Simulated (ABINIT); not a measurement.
An input for ABINIT 10.8.3 (WS2 (Tungstenite)):

```
acell 3*1.0 Angstrom
rprim 
  1.579000000014 0.911636075086 6.163333333296
  -1.579000000014 0.911636075086 6.163333333296
  0.000000000000 -1.823272150090 6.163333333308
ntypat 2
znucl 74 16
natom 3
typat 1 2 2
xred 
  0.000000000000 0.000000000000 0.000000000000
  0.249700000000 0.249700000000 0.249700000000
  0.419000000000 0.419000000000 0.419000000000
pp_dirpath "pseudos"
pseudos "W.upf, S.upf"
ecut 31
ngkpt 4 4 4
nshiftk 1
shiftk 0 0 0
kptopt 1
chksymbreak 0
istwfk *1
occopt 1
irdwfk 1
optdriver 3
nband 49
ecuteps 3.6
inclvkb 0
awtr 1
symchi 1
indata_prefix "in"
outdata_prefix "out"
tmpdata_prefix "tmp"
```

```sh
OMP_NUM_THREADS=1 mpirun -n 4 abinit run.abi > log
```

Q: How long will it take on 4 MPI ranks of Arm Neoverse V2, shared host, and how much memory?

It took 67 s; on shared hardware allow 34 s to 2.2 min. Peak host memory was 2 GiB.

[Paths, hosts, dates, memory and timing lines, banners, echoed tables and standing remarks are left out of the program output.]

[Logs are printed without paths, hosts, clocks, repeated set-up lines and the standing remarks that a program may print on its own settings, such as how far it seeks lower states.]

[Runs of the session that timed out or met a known fault of the program may be left out.]

[Hosts, paths, dates, database ids (printed as entryN), source tags and the programs' standing remarks are cut or masked in the printed files.]

[G0W0 gaps are taken among the corrected bands and points alone; a level outside them can change the order at an edge.]

[Where the unnamed code stands beside ABINIT at settings called matched, ABINIT's density can come from a denser mesh and the files from another edition; pairs whose starting gaps differed by over 0.03 eV were left out, so agreement reads better than it is.]
